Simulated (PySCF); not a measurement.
Constitutional and geometric isomers with formula C2H2O2. All species are isolated molecules in the gas phase. One relaxed conformer stands for each flexible species; it need not be the lowest. Strings in code marks are SMILES.

The T1 excitation (TDA) from two functionals at the same geometries (r2SCAN-D4/def2-TZVP), both in PySCF: PBE-D3(BJ)/def2-TZVP and r2SCAN-D4/def2-TZVP. Excitations are Tamm–Dancoff values on a coarser integration grid. The basis has no diffuse functions, so Rydberg states are missing or too high.

```csv
species,PBE-D3(BJ)/def2-TZVP (eV)
`O=C1CO1`,5.12
`OC=C=O`,2.46
`O=CC=O` (O–C–C–O torsion 180°),1.62
```

Question: What does r2SCAN-D4/def2-TZVP give for each?

Answer: 
- `O=C1CO1`: 5.49
- `OC=C=O`: 2.69
- `O=CC=O` (O–C–C–O torsion 180°): 1.86
Over these rows, drawn at random from the members with no instability flagged (it was tested for open shells, ions and some series alone), PBE minus r2SCAN-D4: mean -0.28 eV, from -0.37 eV to -0.23 eV.
